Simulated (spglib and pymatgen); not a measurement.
Simulated powder pattern, Fe Kα, λ = 1.93735 Å (kinematic, ideal powder, no thermal factors, no anomalous dispersion; the 14 strongest lines at most, above 1 %, up to 2θ = 90°):

```
2θ (°)  I/Imax (%)
------  ----------
26.48           36
28.55           15
35.95           10
41.52           25
42.69          9.4
43.42           10
45.42           38
47.61          100
49.32           46
63.22           15
74.43          9.1
78.38           16
85.52           19
86.81          9.6
```

Q: Pick the candidate that matches the pattern.
A) MgCd2, Cmcm (No. 63), a = 3.2031 Å, b = 15.7123 Å, c = 5.0186 Å, α = β = γ = 90.00°
B) MgS, P6₃mc (No. 186), a = b = 4.0346 Å, c = 6.4323 Å, α = β = 90.00°, γ = 120.00°
C) Mg2Cd, Amm2 (No. 38), a = 4.9615 Å, b = 3.2047 Å, c = 16.1972 Å, α = β = γ = 90.00°
D) MgCd3, Pm-3m (No. 221), a = b = c = 4.3950 Å, α = β = γ = 90.00°

A: A, MgCd2, Cmcm (No. 63), a = 3.2031 Å, b = 15.7123 Å, c = 5.0186 Å, α = β = γ = 90.00°

Other candidates: MgCd3, DFT-relaxed, Materials Project mp-1094839; MgS, DFT-relaxed, Materials Project mp-1185942; Mg2Cd, DFT-relaxed, Materials Project mp-1094927.

Structure: Materials Project mp-1094763, relaxed with DFT. (spglib and pymatgen; tolerance 0.01 Å.)
